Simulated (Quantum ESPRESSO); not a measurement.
Convergence study of shifted k-point meshes for Li2O (I4mm, 3 atoms in the cell)

```
CELL_PARAMETERS angstrom
      0.00000     2.29845     2.29845
      2.29845     0.00000     2.29845
      2.29845     2.29845     0.00000
ATOMIC_POSITIONS crystal
  Li 0.25000 0.25000 0.25000
  Li 0.75000 0.75000 0.75000
  O  0.01088 0.01088 0.98912
```

Method of the run: LDA (PZ), GBRV 1.5 ultrasoft (LDA) pseudopotentials (plane waves; Quantum ESPRESSO).

Base settings: ecutwfc = 40 Ry; ecutrho = 200 Ry; occupations = smearing; smearing = fd; degauss = 0.00147 Ry; potentials = {Li: li_lda_v1.4.uspp.F.UPF, O: o_lda_v1.2.uspp.F.UPF}; K_POINTS = automatic 9 9 9 0 0 0; conv_thr = 1e-08 Ry; mixing_beta = 0.4.

Shifted meshes do not hold Γ, so a gap read on them misses any band edge there.

Only quantities that move along the ladder and can be compared are tabulated.

The count of work is k-points × plane waves × bands × iterations; it is no time. Core times come from one kind of shared machine, to one figure; runs under 30 s give none.

The starting cell has typed, rounded lattice constants, without a prior relaxation at this level. Its lattice was rescaled by up to half a per cent. One atom was moved a little off its site on purpose. In the base run, with a pressure of about -5 GPa the cell is away from its equilibrium volume at this level.

```csv
K_POINTS,pressure (GPa),gap on the mesh (eV),count of work / last,core time / last (rough)
automatic 2 2 2 1 1 1,-5.25,6.975,0.00057,–
automatic 3 3 3 1 1 1,-5.16,5.984,0.0019,–
automatic 4 4 4 1 1 1,-5.17,5.519,0.0047,–
automatic 5 5 5 1 1 1,-5.17,5.285,0.0075,–
automatic 6 6 6 1 1 1,-5.15,5.153,0.012,–
automatic 7 7 7 1 1 1,-5.14,5.071,0.019,–
automatic 8 8 8 1 1 1,-5.17,5.017,0.028,–
automatic 9 9 9 1 1 1,-5.16,4.980,0.040,–
automatic 10 10 10 1 1 1,-5.15,4.953,0.054,0.05
automatic 11 11 11 1 1 1,-5.15,4.933,0.071,0.07
automatic 12 12 12 1 1 1,-5.16,4.917,0.091,0.09
automatic 13 13 13 1 1 1,-5.15,4.906,0.12,0.1
automatic 14 14 14 1 1 1,-5.16,4.896,0.14,0.1
automatic 16 16 16 1 1 1,-5.15,4.882,0.21,0.2
automatic 18 18 18 1 1 1,-5.15,4.872,0.30,0.3
automatic 20 20 20 1 1 1,-5.15,4.866,0.41,0.4
automatic 22 22 22 1 1 1,-5.15,4.860,0.54,0.5
automatic 24 24 24 1 1 1,-5.15,4.857,0.70,0.7
automatic 27 27 27 1 1 1,-5.15,4.852,1.0,1
```

Coarsest K_POINTS that holds the pressure within 0.05 GPa of the last step, with all finer ones: automatic 3 3 3 1 1 1, at 0.0019 of the last step's count of work; the step before is off by 0.10 GPa.
